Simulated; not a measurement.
Habitual settings against a tight run: MgTi5 (P1, 6 atoms in the cell)

Self-consistent single point.

```
MgTi5
1.0
    5.47662    -1.45514     0.00000
    5.47662     1.45514     0.00000
   -1.78315     0.00000     6.77649
Mg Ti
1 5
Direct
  0.40624   0.38831   0.28258
  0.99351   0.01086   0.99518
  0.65660   0.66914   0.33338
  0.06414   0.06160   0.60557
  0.32652   0.33231   0.68350
  0.71966   0.70446   0.93312
```

Computed with PBEsol, default PAW files made with PBE (plane waves).

Base settings: basis.ecutwfc = 30.9 Ry; kpoints.mp_grid.grid = 7 7 3; hamiltonian.xc = pbesol; hamiltonian.pseudopotentials = {kind: paw} (the program's default PAW files); scf.occupations.method = fermi_dirac; scf.occupations.width = 0.0037 Ry.

Tight run (finer mesh or higher cutoff; not a proven limit): basis.ecutwfc: 30.9 Ry → 43.4 Ry; kpoints.mp_grid.grid: 7 7 3 → 10 10 5; scf.convergence.dr2_threshold: default (1e-07 eV) → 1e-09 eV. It gave Fermi level (on the code's own zero) 11.74 eV; pressure -3.33 GPa; largest force (vector length) 0.553 eV/Å.

Quick runs, as changes from the base:
- A: the base itself
- B: kpoints.mp_grid.grid: 7 7 3 → 4 4 4; scf.occupations.width: 0.0037 Ry → 0.01 Ry; scf.convergence.dr2_threshold: default (1e-07 eV) → 0.001 eV
- C: basis.ecutwfc: 30.9 Ry → 18.4 Ry; kpoints.mp_grid.grid: 7 7 3 → 1 1 1; scf.occupations.method: fermi_dirac → gaussian; scf.occupations.width: 0.0037 Ry → 0.0367 Ry; kpoints.mp_grid.shift: default → 0.5 0.5 0.5
- D: basis.ecutwfc: 30.9 Ry → 24.6 Ry; kpoints.mp_grid.grid: 7 7 3 → 6 6 6
- E: basis.ecutwfc: 30.9 Ry → 18.4 Ry; kpoints.mp_grid.grid: 7 7 3 → 6 6 6; hamiltonian.xc: pbesol → lda; scf.convergence.dr2_threshold: default (1e-07 eV) → 0.0001 eV [LDA (PW92)]

Energies are extrapolated to zero smearing width, which holds to low order in the width alone.

Dashes: time of A, B, C, under 30 s; energy of E, another energy zero.

† marks runs with another functional, U, potentials or spin treatment: their distance from the tight run is not a convergence error alone.

The count of work is k-points × plane waves × bands × iterations; it is no time. Core times come from one kind of shared machine and are given to one figure; runs under 30 s give none.

Pressures in the table are the program's without its Pulay estimate, at a fixed set of plane waves; the tight run's value above holds the estimate.

The starting cell comes from a database of computed structures (which also holds hypothetical and non-ambient phases and stackings), without a prior relaxation at this level. Its atoms were displaced at random from the sites of space group no. 8. Spin polarisation is off. In the base run, with a pressure of about -3 GPa the cell is away from its equilibrium volume at this level.

| run | energy less tight (meV/atom) | pressure less tight (GPa) | largest miss in a force vector (eV/Å) | count of work / tight | core time / tight (rough) |
|---|---|---|---|---|---|
| A | 0.5 | 0.01 | 0.012 | 0.16 | – |
| B | 2.9 | 0.47 | 0.101 | 0.059 | – |
| C | -267.7 | -39.14 | 1.729 | 0.0011 | – |
| D | 21.3 | -2.31 | 0.027 | 0.17 | 0.2 |
| E† | – | -52.77 | 0.251 | 0.081 | 0.2 |

Among the runs at the tight run's level, the energy misses run from 0.5 to 267.7 meV/atom.

Left out of this page: 1 run of the series outside the window shown, repeating another row's setting, or not comparable.

Keys are those of the program.
